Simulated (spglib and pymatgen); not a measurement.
## YbNi in Pnma

Space group Pnma (No. 62); a = 7.292 Å, b = 4.040 Å, c = 5.386 Å, α = β = γ = 90.00°

```
atom  site  symmetry       x       y       z
----  ----  --------  ------  ------  ------
Yb      4c       .m.  0.1799  0.2500  0.1214
Ni      4c       .m.  0.0286  0.2500  0.5997
```

Q: Decompose the zone-centre vibrations into irreducible representations and say which are IR or Raman active.

A: Point group mmm, 8 atoms in the primitive cell, 24 modes. Γ = 4Ag + 2B1g + 4B2g + 2B3g + 2Au + 4B1u + 2B2u + 4B3u. Acoustic: B1u + B2u + B3u. IR active: 3B1u + B2u + 3B3u. Raman active: 4Ag + 2B1g + 4B2g + 2B3g. Silent: 2Au. (Labels as in phonopy's character tables, standard setting.)

Q: Can this crystal be polar, piezoelectric or chiral, and how many independent tensor components has it?

A: 
- Point group: mmm
- Centre of inversion: yes
- Chiral (Sohncke) group: no
- Spontaneous polarisation: forbidden
- Dielectric tensor: 3 independent; non-zero ε11, ε22, ε33
- Piezoelectric tensor: all zero
- Elastic tensor: 9 independent; non-zero C11, C12, C13, C22, C23, C33, C44, C55, C66

(Cartesian frame: a along x, b in the xy plane; Voigt indices.)

Coordinates from mp-1080433 of the Materials Project (computed, not measured). Worked out with spglib and pymatgen to 0.01 Å.
